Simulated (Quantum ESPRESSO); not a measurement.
Rb₂NaGaF₆, space group Fm-3m (No. 225):

```yaml
crystal:
  lattice:
    - [0.00000, 4.28453, 4.28453]
    - [4.28453, 0.00000, 4.28453]
    - [4.28453, 4.28453, 0.00000]
  atoms:
    - { symbol: Rb, position: [0.75000, 0.75000, 0.75000] }
    - { symbol: Rb, position: [0.25000, 0.25000, 0.25000] }
    - { symbol: Na, position: [0.50000, 0.50000, 0.50000] }
    - { symbol: Ga, position: [0.00000, 0.00000, 0.00000] }
    - { symbol: F, position: [0.77377, 0.22623, 0.22623] }
    - { symbol: F, position: [0.22623, 0.77377, 0.77377] }
    - { symbol: F, position: [0.22623, 0.77377, 0.22623] }
    - { symbol: F, position: [0.77377, 0.22623, 0.77377] }
    - { symbol: F, position: [0.22623, 0.22623, 0.77377] }
    - { symbol: F, position: [0.77377, 0.77377, 0.22623] }
```
Geometry: a computed entry of the Materials Project; it was not checked against measured cells. It is Rb2NaGaF6 in Fm-3m; whether this form has been observed was not checked. Stability against distortions was not tested.

```csv
site,Wyckoff letter,site symmetry
Rb,c,-43m
Na,b,m-3m
Ga,a,m-3m
F,e,4mm
```

Cores are frozen. Against all-electron runs on small test molecules, this scheme's |Vzz| missed by −6 to +4 % (−29 % in KF) on F.

Question: Where does symmetry force the field gradient to vanish or to be axial, and what does PBE PAW (JTH datasets; density from pw.x of a modified build of Quantum ESPRESSO, gradients reconstructed from it by a script) give?

Answer: 
```tsv
site	by symmetry	Vzz (a.u.)	η_Q
Rb	vanishes (cubic site)	0	–
Na	vanishes (cubic site)	0	–
Ga	vanishes (cubic site)	0	–
F	axial, η = 0 (an axis of order 3 or more)	0.981	0.00
```
